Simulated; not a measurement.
Output of an unnamed-code run (abridged):

```
WARN output.stress: scf.convergence.dr2_threshold = 1e-7 eV (the SCF's general default) is looser than the 1.2e-9 eV advised for a printed stress (1e-10 eV for …
WARN output.stress: scf.exx.energy_threshold = 1e-6 eV is looser than the 1.2e-7 eV advised for a stress under a hybrid functional (1e-8 eV for each atom of …
WARN dft: RAYON_NUM_THREADS=1 ignored (pool sized by the plan → 1); use --threads N
Pseudopotentials: kind: paw
Pseudopotential: K, paw, valence charge 9
Pseudopotential: Sn, paw, valence charge 14
Pseudopotential: S, paw, valence charge 6
davidson cushion auto → on  (no smearing: the cushion is to keep the highest requested band from converging to the state above it …
Crystal: 12 atoms, lattice volume = 364.216 Å³
Basis set: ecut = 420 eV, 7123 PW (Γ), exchange–correlation on 96×108×120 points (8 copies of the dense FFT grid, shifted against one another)
Bands: 62, of which v1, the nominal top of the filled ones, is band 50 counted from 1 (49 counted from 0)
Symmetry: 1 space group operations
Space group: P1 (ITA 1), of the structure as read, at distance tolerance 7.1e-5 Å
k-points: 8
PAW frozen core: K, regenerated for the run's functional, and the local potential with it
PAW frozen core: Sn, regenerated for the run's functional, and the local potential with it
PAW frozen core: S, regenerated for the run's functional, and the local potential with it
Initial density: superposition of atomic densities (neutral atoms: chi_scale 0, normalization atom), corrected by the library's trained network
Initial wavefunctions: pseudopotential atomic-orbital guess
Eigensolver: davidson
Functional: x = pbe(κ = 0.804, μ = 0.2195149727645171), c = pbe(β = 0.06672455060314922), warm-up for x = 0.75 pbe(κ = 0.804, μ = 0.2195149727645171) + 0.25 exact, c = pbe(β = 0.06672455060314922)
   [... inner SCF lines left out ...]
SCF 1 stopped early in 3 iterations: F = -23622.900028 eV  dr2 = 1.45e-4
Functional: x = 0.75 pbe(κ = 0.804, μ = 0.2195149727645171) + 0.25 exact, c = pbe(β = 0.06672455060314922)
Exchange kernel: α = 0.2500, full range, Wigner–Seitz truncation, v(0) = 7019.5259 eV·Å³, q-mesh 2×2×2, nearest image of the exchange supercell L = 13.54 Å, …
SCF 2 stopped early in 6 iterations: F = -23639.121358 eV  dr2 = 9.91e-6
hybrid outer 1: dexx = +3.609e-2 eV, tail = 1.05e-4 eV
Exchange kernel: α = 0.2500, full range, Wigner–Seitz truncation, v(0) = 7019.5259 eV·Å³, q-mesh 2×2×2, nearest image of the exchange supercell L = 13.54 Å, …
SCF 3 converged in 5 iterations: F = -23639.121381 eV  dr2 = 4.55e-9
hybrid outer 2: dexx = +2.468e-6 eV, tail = 4.53e-8 eV, Δε = 1.30e-3 eV (about 3.88e-5 eV left of the loop's levels), ΔF = 5.54e-3 eV/Å (tail 6.94e-4)
the search or the solves at the SCF's close seem to have found levels that the self-consistency loop had missed (the run counts 1) …
hybrid SCF converged: 2 outer / 11 inner (+3 warm-up), last move |dexx| = 2.47e-6 eV, tail = 4.53e-8 eV
Stability not checked (fock_operator)
Free energy (F): -23639.121382 eV
Frozen-core exchange: fock
Harris-Foulkes:  -23639.121382 eV  (|F-HF|=3.67e-9)
Internal energy: -23639.121382 eV  (E = F + TS)
E sigma→0 (E₀):  -23639.121382 eV
Fermi energy:    2.224797 eV
--- Per-component energies (eV) ---
  E_band       = -1018.607219
  E_kinetic    = 2031.612742
  E_local      = -6406.147426  (includes V_loc(G=0)·N_el)
  E_nonlocal   = 157.745777
  E_hartree    = 2827.001561
  E_xc         = -1448.797614
  E_vxc        = -1060.783916  (∫ρ·V_xc dr)
  E_exx        = -278.677269  (= α·E_x^exact, valence–valence)
  E_paw        = -15190.330591  (= ΣΔE_a)
  E_vpaw       = -837.683098  (= ΣTr[D̂ρ^β])
  E_aug_tail   = -0.000005  (compensation charges beyond the density's cutoff)
  E_ewald      = -5331.012281
  E_core_change = -0.516274  (= ΣΔE_core)
  E_smearing   = -0.000000  (= −TS)
  E_closure    = -0.000001  (closes the sum)
  Σ components = -23639.121382   (vs F -23639.121382, Δ=0.00e0)
--- Forces (eV/Å), atoms counted from 1 ---
  atom   1  K      0.07956466     0.03635411     0.06081476
  atom   2  K      0.02954361    -0.13781578    -0.02857966
  atom   3  K      0.00197309     0.05278547     0.17467519
  atom   4  K     -0.07692111     0.07971689     0.00245122
  atom   5  Sn    -0.24557586    -0.25165782    -0.35383681
  atom   6  Sn    -0.01101213     1.79272826    -0.72577986
  atom   7  S     -0.09791071    -0.40180089     0.43904077
  atom   8  S      0.10947545     0.07339453    -0.02305141
  atom   9  S     -0.13549027    -0.03416550     0.05462014
  atom  10  S      0.15458643    -1.39310099    -0.18689243
  atom  11  S      0.21281327    -0.01216928     0.27076857
  atom  12  S     -0.02108118     0.19574131     0.31578055
  max |Σ_I F_I| component: 3.47e-5 eV/Å
--- Stress (GPa, compression-positive) ---
        0.510854      -0.342631      -0.201858
       -0.342631       1.226679       0.481285
       -0.201858       0.481285       0.078448
  P = ⅓ Tr σ = 0.6053 GPa (6.053 kbar)
  The stress holds the Pulay correction. Without it, at fixed plane waves, as pw.x and ABINIT print it: P = 0.5812 GPa
--- Band table (eV; the first three rows and the last of 8) ---
  k-point 0: bands = ["-29.0690", "-29.0568", "-28.9222", "-28.8905", "-20.5760", "-20.5480", "-20.5038", "-20.4708", "-20.4514", "-20.4314", "-20.4199", "-20.3663", "-20.3037", "-20.2877", "-11.7006", "-11.2986", "-11.2815", "-11.2369", "-11.2284", [...]
  k-point 1: bands = ["-29.0689", "-29.0570", "-28.9222", "-28.8905", "-20.5761", "-20.5480", "-20.5038", "-20.4708", "-20.4513", "-20.4313", "-20.4199", "-20.3663", "-20.3037", "-20.2877", "-11.7684", "-11.2805", "-11.2690", "-11.2448", "-11.2428", [...]
  k-point 2: bands = ["-29.0690", "-29.0568", "-28.9221", "-28.8906", "-20.5760", "-20.5480", "-20.5038", "-20.4708", "-20.4514", "-20.4314", "-20.4199", "-20.3663", "-20.3037", "-20.2877", "-11.7831", "-11.3051", "-11.2468", "-11.2407", "-11.2123", [...]
  k-point 7: bands = ["-29.0687", "-29.0570", "-28.9221", "-28.8905", "-20.5761", "-20.5480", "-20.5038", "-20.4708", "-20.4513", "-20.4314", "-20.4199", "-20.3663", "-20.3037", "-20.2876", "-11.7293", "-11.3441", "-11.2996", "-11.2676", "-11.2339", [...]
```

The structure:

```
CELL_PARAMETERS angstrom
      6.77196     0.00000     0.00000
      2.93136     6.88733     0.00000
      2.40655     1.20791     7.80896
ATOMIC_POSITIONS crystal
  K  0.14428 0.45193 0.19300
  K  0.84331 0.55256 0.80755
  K  0.59483 0.20860 0.61306
  K  0.41600 0.78804 0.37714
  Sn 0.85415 0.06802 0.19543
  Sn 0.14469 0.92419 0.81463
  S  0.13908 0.17915 0.57090
  S  0.85879 0.81581 0.42830
  S  0.66436 0.39970 0.21573
  S  0.34757 0.60874 0.78916
  S  0.22019 0.05155 0.02832
  S  0.77277 0.95173 0.96678
```

Question: Write an input that gives this output.

Answer: Other spellings and defaults could give the same log, and not every line can be read from it. The input that was run (DFT, PBE0, plane waves, default PAW files made with PBE):

Input for the unnamed code:
```yaml
# K2SnS3
crystal:
  lattice:
    - [6.77196000, 0.00000000, 0.00000000]
    - [2.93136100, 6.88733200, 0.00000000]
    - [2.40654600, 1.20791200, 7.80896200]
  atoms:
    - { symbol: K, position: [0.14428400, 0.45193100, 0.19300300] }
    - { symbol: K, position: [0.84331000, 0.55255700, 0.80755300] }
    - { symbol: K, position: [0.59482500, 0.20859900, 0.61306300] }
    - { symbol: K, position: [0.41599600, 0.78803800, 0.37714000] }
    - { symbol: Sn, position: [0.85414600, 0.06802300, 0.19542700] }
    - { symbol: Sn, position: [0.14469000, 0.92418700, 0.81462700] }
    - { symbol: S, position: [0.13908200, 0.17914800, 0.57090000] }
    - { symbol: S, position: [0.85878600, 0.81580600, 0.42830100] }
    - { symbol: S, position: [0.66435800, 0.39969600, 0.21573400] }
    - { symbol: S, position: [0.34756800, 0.60874200, 0.78915600] }
    - { symbol: S, position: [0.22018900, 0.05154700, 0.02831700] }
    - { symbol: S, position: [0.77276500, 0.95172500, 0.96677600] }
basis:
  ecutwfc: 420.0
kpoints:
  mp_grid:
    grid: [2, 2, 2]
hamiltonian:
  xc: pbe0
  pseudopotentials:
    kind: paw
scf:
  occupations:
    method: fixed
output:
  forces: true
  eigenvalues: true
  stress: true
```

The starting cell comes from a database of computed structures (which also holds hypothetical and non-ambient phases and stackings), without a prior relaxation at this level. Its atoms were displaced at random from the sites of space group no. 2. Forces in this geometry exceed 1 eV/Å. The unnamed code's pressure includes its estimate of the finite-basis (Pulay) stress.

The unnamed code is a first-principles code.
